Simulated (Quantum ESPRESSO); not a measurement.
Converging the plane-wave cutoff: NaCl (I4mm, 2 atoms in the cell)

```xyz
2
Lattice="0.0000 2.8285 2.8285 2.8285 0.0000 2.8285 2.8285 2.8285 0.0000" Properties=species:S:1:pos:R:3 pbc="T T T"
Na     0.0000     0.0000     0.0500
Cl     2.8285     2.8285     2.8285
```

Computed with PBE, SSSP 1.1.2 efficiency (PBE) pseudopotentials (plane waves; Quantum ESPRESSO).

Base settings: ecutwfc = 40 Ry; ecutrho = 320 Ry; occupations = smearing; smearing = fermi-dirac; degauss = 0.000734986 Ry; potentials = {Na: na_pbe_v1.5.uspp.F.UPF, Cl: cl_pbe_v1.4.uspp.F.UPF}; K_POINTS = automatic 3 3 3 0 0 0; conv_thr = 1e-08 Ry; mixing_beta = 0.5.

Moved along: ecutrho.

The second cell is the first with its lattice scaled by 0.98.

The mesh stays at the base's, so the ladder's end is converged at best in this setting alone.

Only quantities that move along the ladder and can be compared are tabulated; the gap is left out on so coarse a mesh.

The count of work is k-points × plane waves × bands × iterations; it is no time. 

The starting cell has typed, rounded lattice constants, without a prior relaxation at this level. Its lattice was rescaled by up to half a per cent. One atom was moved a little off its site on purpose.

| ecutwfc | free energy less the last step's (meV/atom) | energy of the compressed cell less the first (meV/atom) | pressure (GPa) | largest difference of a force vector from the last step's (eV/Å) | count of work / last |
|---|---|---|---|---|---|
| 14 Ry | 17800.36 | 828.73 | -385.04 | 0.026 | 0.050 |
| 16 Ry | 9836.41 | -182.57 | -241.56 | 0.011 | 0.059 |
| 18 Ry | 4786.17 | 604.40 | -135.06 | 0.005 | 0.073 |
| 20 Ry | 2665.84 | -121.56 | -83.70 | 0.005 | 0.072 |
| 22 Ry | 1332.68 | -13.74 | -47.32 | 0.002 | 0.096 |
| 24 Ry | 649.63 | -1.98 | -26.01 | 0.004 | 0.11 |
| 28 Ry | 143.46 | 0.19 | -6.96 | 0.001 | 0.14 |
| 32 Ry | 24.25 | 14.97 | -0.85 | 0.000 | 0.19 |
| 36 Ry | 4.99 | 14.37 | 0.68 | 0.000 | 0.23 |
| 40 Ry | 3.81 | 14.42 | 0.82 | 0.000 | 0.23 |
| 44 Ry | 3.41 | 14.40 | 0.79 | 0.000 | 0.27 |
| 48 Ry | 2.62 | 14.37 | 0.77 | 0.000 | 0.31 |
| 54 Ry | 1.79 | 14.44 | 0.79 | 0.000 | 0.37 |
| 60 Ry | 1.56 | 14.40 | 0.80 | 0.000 | 0.43 |
| 70 Ry | 0.85 | 14.40 | 0.82 | 0.000 | 0.62 |
| 80 Ry | 0.23 | 14.41 | 0.84 | 0.000 | 0.76 |
| 96 Ry | 0.00 | 14.41 | 0.85 | 0.000 | 1.0 |

Coarsest ecutwfc that holds the energy of the compressed cell less the first within 1 meV/atom of the last step, with all finer ones: 32 Ry, at 0.19 of the last step's count of work; the step before is off by 14 meV/atom.

Coarsest ecutwfc that holds the forces within 0.02 eV/Å of the last step, with all finer ones: 16 Ry, at 0.059 of the last step's count of work; the step before is off by 0.026 eV/Å.

Coarsest ecutwfc that holds the free energy within 1 meV/atom of the last step, with all finer ones: 70 Ry; the step before is off by 1.6 meV/atom.

The energy difference between the two cells stays within 1 meV/atom of the last step's from 32 Ry on, the total only from 70 Ry on: much of the error is common to both cells and cancels.

Two neighbours can agree and both be off: 40 Ry and 44 Ry differ by 0.40 meV/atom in the free energy, yet lie about 3.4 meV/atom from the last step.

At the lowest cutoff the pressure lies 386 GPa under the last step's, the usual sign of Pulay stress in an incomplete plane-wave basis.
